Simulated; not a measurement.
Input (HF/3-21G): The .json file is the Basis Set Exchange's 3-21G.

Input for the program:
```yaml
crystal:
  periodic: [false, false, false]
  atoms:
    - {symbol: Na, position_ang: [-0.00000000, -0.00000000, -0.16053943]}
    - {symbol: H, position_ang: [0.00000000, 0.00000000, 1.76593377]}
basis:
  gaussian:
    orbitals: 3-21G.json
hamiltonian:
  xc: {name: HF}
phonons: {temperatures: {t_min: 298.15, t_max: 298.15, t_step: 100}}
```

Q: Which harmonic wavenumbers does it give?

A: 1171 cm⁻¹ (unscaled; negative means imaginary).
